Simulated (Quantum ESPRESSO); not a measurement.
# Short convergence ladders for CaF2 (Fm-3m, 3 atoms in the cell)

```
CELL_PARAMETERS angstrom
     -2.74365     0.00000     2.74365
      0.00000     2.74365     2.74365
     -2.74365     2.74365     0.00000
ATOMIC_POSITIONS crystal
  Ca 0.00000 0.00000 0.00000
  F  0.25000 0.25000 0.25000
  F  0.75000 0.75000 0.75000
```

Base method: PBE, GBRV 1.5 ultrasoft (PBE) pseudopotentials (plane waves; Quantum ESPRESSO).

Base settings: ecutwfc = 40 Ry; ecutrho = 200 Ry; occupations = smearing; smearing = fd; degauss = 0.00147 Ry; potentials = {Ca: ca_pbe_v1.uspp.F.UPF, F: f_pbe_v1.4.uspp.F.UPF}; K_POINTS = automatic 8 8 8 0 0 0; conv_thr = 1e-09 Ry; mixing_beta = 0.7.

The count of work is k-points × plane waves × bands × iterations; it is no time. Core times come from one kind of shared machine, to one figure; runs under 30 s give none.

**Zone-centre phonons against the cutoff**

In this ladder: occupations = fixed; smearing = default; degauss = default; nbnd = 18; ph.x.tr2_ph = 1e-14; ph.x.fildyn = dyn.G; ph.x.epsil = true; dynmat.x.fildyn = dyn.G; dynmat.x.asr = simple. Moved along: ecutrho.

The mesh stays at the base's, so the ladder's end is converged at best in this setting alone.

Frequencies are those of the unrelaxed cell, without the LO-TO term of polar crystals.

| ecutwfc | highest zone-centre frequency (cm⁻¹) | lowest optical frequency (cm⁻¹) | largest Born charge (mean of the diagonal) (e) | mean ε∞ |
|---|---|---|---|---|
| 20 Ry | 316.6 | 247.1 | 1.976 | 2.224 |
| 24 Ry | 268.4 | 241.5 | 2.156 | 2.253 |
| 28 Ry | 320.1 | 232.7 | 2.267 | 2.255 |
| 40 Ry | 311.9 | 237.3 | 2.361 | 2.263 |
| 60 Ry | 311.7 | 236.8 | 2.363 | 2.263 |

Coarsest ecutwfc that holds the lowest optical frequency within 2 cm⁻¹ of the last step, with all finer ones: 40 Ry; the step before is off by 4.1 cm⁻¹.

Coarsest ecutwfc that holds the highest zone-centre frequency within 10 cm⁻¹ of the last step, with all finer ones: 28 Ry; the step before is off by 43 cm⁻¹.

Coarsest ecutwfc that holds the mean ε∞ within 0.02 of the last step, with all finer ones: 24 Ry; the step before is off by 0.039.

**The size of the supercell around a displaced atom**

On CaF₂ (Fm-3m, 6 atoms in the cell), and larger cells.

Steps: 2 x 1 x 1 supercell, one Ca atom moved by 0.02 angstrom along z; 2 x 2 x 1 supercell, one Ca atom moved by 0.02 angstrom along z; and so on, with the mesh thinned in proportion.

```csv
atoms,largest change of a force by the displacement (eV/Å),count of work / last,core time / last (rough)
6,0.1211,0.28,0.2
12,0.1640,0.46,0.3
24,0.1442,1.0,1
```

Smallest size that holds the largest change of a force by the displacement within 0.005 eV/Å: not settled: the last two steps still differ by 0.020 eV/Å, over half the tolerance, so the ladder does not show it.

On the base run: the starting cell has typed, rounded lattice constants, without a prior relaxation at this level. Its lattice was rescaled by up to half a per cent.
